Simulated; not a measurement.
Worked example: self-consistent single point of La2O3 (P1, 5 atoms in the cell) in the unnamed code.

Computed with PBE (plane waves, PAW; the unnamed code).

The change in words: lattice scaled by 0.98. Reference geometry:
```xyz
5
Lattice="3.9308 0.0000 0.0000 -1.9654 3.4042 0.0000 0.0000 0.0000 6.1120" Properties=species:S:1:pos:R:3 pbc="T T T"
La     1.9581     1.1423     4.6275
La    -0.0145     2.2339     1.5063
O      1.9848     1.1438     2.1481
O     -0.0009     2.2915     3.9520
O      0.0033    -0.0031    -0.0100
```

Reference input (self-consistent single point, DFT, PBE, plane waves, default PAW files): kpoints.mp_grid.grid = 6 6 4; hamiltonian.xc = pbe; hamiltonian.pseudopotentials = {kind: paw} (the program's default PAW files); scf.occupations.method = fermi_dirac; scf.occupations.width = 0.02 eV. This run's input differs from it in these lines:

```diff
@@ -2,5 +2,5 @@
   lattice:
-    - [3.93078000, 0.00000000, 0.00000000]
-    - [-1.96539000, 3.40415500, 0.00000000]
-    - [0.00000000, 0.00000000, 6.11195000]
+    - [3.85216400, 0.00000000, 0.00000000]
+    - [-1.92608200, 3.33607200, 0.00000000]
+    - [0.00000000, 0.00000000, 5.98971100]
   atoms:
```

Log, with long lists cut:

```
SCF iter   1: F=—  HF=-14211.858662 eV  |F-HF|=—  |Δ(HF+E_count)|=         —  Δρ=2.51e-3  dr2=5.62e-3  ethr=1.77e-3  ⟨swp⟩=5.9  Hψ=9029  notcnv=0
all-band conjugate gradients solve this SCF's bands
preconditioner: auto → Resta (q_TF=auto, 2.446 Å⁻¹)
SCF iter   2: F=—  HF=-14211.859002 eV  |F-HF|=—  |Δ(HF+E_count)|=   3.40e-4  Δρ=1.51e-3  dr2=1.05e-3  ethr=1.40e-5  ⟨swp⟩=2.8  Hψ=4437  notcnv=0  defer=68
   [... lines left out ...]
SCF iter   4: F=—  HF=-14211.859480 eV  |F-HF|=—  |Δ(HF+E_count)|=   1.46e-4  Δρ=1.19e-4  dr2=9.06e-6  ethr=9.68e-7  ⟨swp⟩=2.0  Hψ=2914  notcnv=0  defer=68
SCF iter   5: F=—  HF=-14211.859474 eV  |F-HF|=—  |Δ(HF+E_count)|=   5.85e-6  Δρ=6.72e-5  dr2=3.16e-6  ethr=2.26e-8  ⟨swp⟩=2.0  Hψ=3204  notcnv=0  defer=69
SCF iter   6: F=—  HF=-14211.859474 eV  |F-HF|=—  |Δ(HF+E_count)|=   3.06e-7  Δρ=2.42e-5  dr2=3.42e-7  ethr=7.91e-9  ⟨swp⟩=2.0  Hψ=3120  notcnv=0  defer=69
SCF iter   7: F=-14211.859474 eV  HF=-14211.859474 eV  |F-HF|=3.06e-8  |Δ(HF+E_count)|=   9.46e-8  Δρ=5.85e-6  dr2=2.66e-8  ethr=2.50e-10  ⟨swp⟩=11.6  Hψ=9060  notcnv=0
SCF 1 converged in 7 iterations: F = -14211.859474 eV  dr2 = 2.66e-8
Free energy (F): -14211.859474 eV
Internal energy: -14211.859474 eV  (E = F + TS)
E sigma→0 (E₀):  -14211.859474 eV
Fermi energy:    12.528395 eV
--- Forces (eV/Å), atoms counted from 1 ---
  atom   1  La     0.05176854     0.04180886     0.25567823
  atom   2  La     0.24342650     0.35131691    -0.41696712
  atom   3  O     -0.28716141    -0.26120096     0.20302144
  atom   4  O     -0.01479700    -0.17317805    -0.06226974
  atom   5  O      0.00677347     0.04126508     0.02051456
--- Stress (GPa, compression-positive) ---
       12.571461       0.488458      -0.229308
        0.488458      11.496377      -0.316548
       -0.229308      -0.316548       9.531731
  P = ⅓ Tr σ = 11.1999 GPa (111.999 kbar)
  The stress holds the Pulay correction. Without it, at fixed plane waves, as pw.x and ABINIT print it: P = 10.7466 GPa
```

The run converged in 7 iterations. Against the reference run the free energy goes up by 37.5 meV/atom, the pressure goes from 1.77 to 11.20 GPa, the largest force goes from 0.332 to 0.597 eV/Å and the gap on the mesh goes from 3.816 to 3.884 eV.

The starting cell comes from a database of computed structures (which also holds hypothetical and non-ambient phases and stackings), without a prior relaxation at this level. Its atoms were displaced at random from the sites of space group no. 164. For this run, on top of that: lattice scaled by 0.98. With a pressure of about 11 GPa the cell is away from its equilibrium volume at this level. The unnamed code's pressure includes its estimate of the finite-basis (Pulay) stress.

Keys are those of the unnamed code.
